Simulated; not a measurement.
# Unnamed-code run on ZnGeO3 (P1, 10 atoms in the cell): self-consistent single point

Level of theory: PBEsol, default PAW files made with PBE (plane waves; the unnamed code).

Input:

Input for the unnamed code:
```yaml
crystal:
  lattice:
    - [2.526275, 1.458546, 4.447787]
    - [-2.526275, 1.458546, 4.447787]
    - [0.000000, -2.917091, 4.447787]
  atoms:
    - { symbol: Zn, position: [0.300291, 0.297233, 0.273771] }
    - { symbol: Zn, position: [0.796555, 0.799537, 0.772654] }
    - { symbol: Ge, position: [0.012667, 0.010370, -0.003015] }
    - { symbol: Ge, position: [0.517508, 0.513491, 0.506084] }
    - { symbol: O, position: [0.746807, 0.131145, 0.379106] }
    - { symbol: O, position: [0.345890, 0.755570, 0.141418] }
    - { symbol: O, position: [0.147951, 0.352791, 0.751983] }
    - { symbol: O, position: [0.846857, 0.643329, 0.265177] }
    - { symbol: O, position: [0.256266, 0.846572, 0.650613] }
    - { symbol: O, position: [0.629789, 0.250541, 0.862790] }
basis:
  ecutwfc: 30.9 Ry
kpoints:
  mp_grid: { grid: [5, 5, 5] }
hamiltonian:
  xc: pbesol
  pseudopotentials: { kind: paw }
scf:
  occupations: { method: fermi_dirac, width: 0.0073 Ry }
output:
  forces: true
  eigenvalues: true
  stress: true
```

Log, with long lists cut:

```
WARN dft: RAYON_NUM_THREADS=1 ignored (pool sized by the plan → 1); use --threads N
Pseudopotentials: kind: paw
Pseudopotential: Zn, paw, valence charge 12
Pseudopotential: Ge, paw, valence charge 14
Pseudopotential: O, paw, valence charge 6
Crystal: 10 atoms, lattice volume = 98.332 Å³
Basis set: ecut = 420.4159175005146 eV, 1911 PW (Γ), exchange–correlation on 72×72×72 points (8 copies of the dense FFT grid, shifted against one another)
Bands: 54, of which v1, the nominal top of the filled ones, is band 44 counted from 1 (43 counted from 0)
Symmetry: 1 space group operations
Space group: P1 (ITA 1), of the structure as read, at distance tolerance 4.6e-5 Å
k-points: 63 of 125 (time reversal used)
PAW frozen core: Zn, regenerated for the run's functional, and the local potential with it
PAW frozen core: Ge, regenerated for the run's functional, and the local potential with it
PAW frozen core: O, regenerated for the run's functional, and the local potential with it
Initial density: superposition of atomic densities (neutral atoms: chi_scale 0, normalization atom), corrected by the library's trained network
Initial wavefunctions: pseudopotential atomic-orbital guess
Eigensolver: davidson
Functional: x = pbesol(κ = 0.804, μ = 0.12345679012345678), c = pbesol(β = 0.046)
SCF iter   1: F=—  HF=-18433.605447 eV  |F-HF|=—  |Δ(HF+E_count)|=         —  Δρ=1.74e-2  dr2=2.28e-1  ethr=1.77e-3  ⟨swp⟩=5.2  Hψ=12811  notcnv=0  defer=98
all-band conjugate gradients solve this SCF's bands
preconditioner: auto → Resta (q_TF=auto, 2.678 Å⁻¹)
SCF iter   2: F=—  HF=-18433.546981 eV  |F-HF|=—  |Δ(HF+E_count)|=   5.85e-2  Δρ=5.99e-3  dr2=3.34e-2  ethr=2.59e-4  ⟨swp⟩=3.0  Hψ=6299  notcnv=0  defer=272
SCF iter   3: F=—  HF=-18433.538711 eV  |F-HF|=—  |Δ(HF+E_count)|=   8.27e-3  Δρ=1.74e-3  dr2=1.45e-3  ethr=3.79e-5  ⟨swp⟩=2.0  Hψ=5032  notcnv=0  defer=272
SCF iter   4: F=—  HF=-18433.538283 eV  |F-HF|=—  |Δ(HF+E_count)|=   4.28e-4  Δρ=6.74e-4  dr2=3.83e-4  ethr=1.65e-6  ⟨swp⟩=2.0  Hψ=4718  notcnv=0  defer=272
SCF iter   5: F=—  HF=-18433.538190 eV  |F-HF|=—  |Δ(HF+E_count)|=   9.31e-5  Δρ=2.10e-4  dr2=5.12e-5  ethr=4.36e-7  ⟨swp⟩=2.0  Hψ=4103  notcnv=0  defer=272
SCF iter   6: F=—  HF=-18433.538185 eV  |F-HF|=—  |Δ(HF+E_count)|=   4.60e-6  Δρ=4.92e-5  dr2=3.70e-6  ethr=5.81e-8  ⟨swp⟩=2.0  Hψ=5845  notcnv=0  defer=272
SCF iter   7: F=—  HF=-18433.538184 eV  |F-HF|=—  |Δ(HF+E_count)|=   6.25e-7  Δρ=1.23e-5  dr2=1.28e-7  ethr=4.21e-9  ⟨swp⟩=2.0  Hψ=5845  notcnv=0  defer=272
SCF iter   8: F=-18433.538184 eV  HF=-18433.538184 eV  |F-HF|=5.03e-8  |Δ(HF+E_count)|=   3.18e-8  Δρ=7.33e-6  dr2=2.98e-8  ethr=1.14e-10  ⟨swp⟩=9.6  Hψ=14852  notcnv=0
SCF 1 converged in 8 iterations: F = -18433.538184 eV  dr2 = 2.98e-8
SCF converged after 8 iterations
Free energy (F): -18433.538184 eV
Harris-Foulkes:  -18433.538184 eV  (|F-HF|=5.03e-8)
Internal energy: -18433.538106 eV  (E = F + TS)
E sigma→0 (E₀):  -18433.538145 eV
Entropy (-TS):   -0.000079 eV (-0.008 meV/atom)
Fermi energy:    10.158816 eV
--- Per-component energies (eV) ---
  E_band       = -80.563248
  E_kinetic    = 1538.976424
  E_local      = -9061.612371  (includes V_loc(G=0)·N_el)
  E_nonlocal   = 2389.366325
  E_hartree    = 3760.962032
  E_xc         = -854.166922
  E_vxc        = -791.190109  (∫ρ·V_xc dr)
  E_paw        = -8481.446874  (= ΣΔE_a)
  E_vpaw       = -1678.045071  (= ΣTr[D̂ρ^β])
  E_aug_tail   = 0.014646  (compensation charges beyond the density's cutoff)
  E_ewald      = -7729.273677
  E_core_change = 3.642310  (= ΣΔE_core)
  E_smearing   = -0.000079  (= −TS)
  E_closure    = 0.000000  (closes the sum)
  Σ components = -18433.538184   (vs F -18433.538184, Δ=0.00e0)
--- Forces (eV/Å), atoms counted from 1 ---
  atom   1  Zn    -0.27641258    -0.64130229     0.14378183
  atom   2  Zn     0.49120196    -0.93824398    -0.30756493
  atom   3  Ge    -0.56883096    -0.65655448     0.35604050
  atom   4  Ge    -0.18746154    -0.71924566    -1.96582575
  atom   5  O     -0.89441514     0.71823521    -0.54589286
  atom   6  O      2.19361813    -0.03644135     0.66791075
  atom   7  O     -1.35986043     0.83922483    -0.03151930
  atom   8  O      1.24974536     2.23850502     0.65798042
  atom   9  O     -2.14932844     0.34900326     0.18718376
  atom  10  O      1.50175240    -1.15317059     0.83790991
  max |Σ_I F_I| component: 9.96e-6 eV/Å
--- Stress (GPa, compression-positive) ---
       -1.911001      -0.707380       1.030893
       -0.707380      -0.080953       0.444785
        1.030893       0.444785      -4.130597
  P = ⅓ Tr σ = -2.0409 GPa (-20.409 kbar)
  The stress holds the Pulay correction. Without it, at fixed plane waves, as pw.x and ABINIT print it: P = -2.8952 GPa
--- Band table (eV; the first three rows and the last of 63) ---
  k-point 0: bands = ["-14.8642", "-14.8368", "-14.6870", "-14.6559", "-14.5795", "-14.5721", "-14.5635", "-14.4829", "-14.4764", "-14.4646", "-10.5183", "-8.1939", "-8.0948", "-8.0373", "-6.9731", "-6.8795", "-1.3218", "2.5358", "2.6181", "3.1271", [...]
  k-point 1: bands = ["-14.8497", "-14.8231", "-14.7044", "-14.6715", "-14.5794", "-14.5718", "-14.5629", "-14.4836", "-14.4766", "-14.4649", "-10.3353", "-8.4016", "-8.0295", "-8.0198", "-7.1094", "-7.0173", "-0.9193", "2.1094", "2.7927", "3.1948", [...]
  k-point 2: bands = ["-14.8133", "-14.7893", "-14.7471", "-14.7067", "-14.5790", "-14.5713", "-14.5620", "-14.4846", "-14.4769", "-14.4652", "-9.8374", "-9.0508", "-7.8640", "-7.7635", "-7.3870", "-7.3403", "0.0324", "1.1433", "3.3064", "3.4552", [...]
  k-point 62: bands = ["-14.8138", "-14.7926", "-14.7457", "-14.7048", "-14.5791", "-14.5714", "-14.5620", "-14.4845", "-14.4775", "-14.4651", "-9.5622", "-9.1735", "-8.1326", "-7.8749", "-7.4268", "-7.1898", "0.7191", "0.8869", "3.3678", "3.6703", [...]
```

The run converged in 8 iterations.

The starting cell was generated: these elements placed on a structure prototype, without a prior relaxation; it need not be a known phase or ordering of this composition. Its atoms were displaced at random. Forces in this geometry exceed 1 eV/Å. The unnamed code's pressure includes its estimate of the finite-basis (Pulay) stress. Without the estimate this run gives -2.90 GPa.

Cost on one core of a shared machine: roughly 30 s.
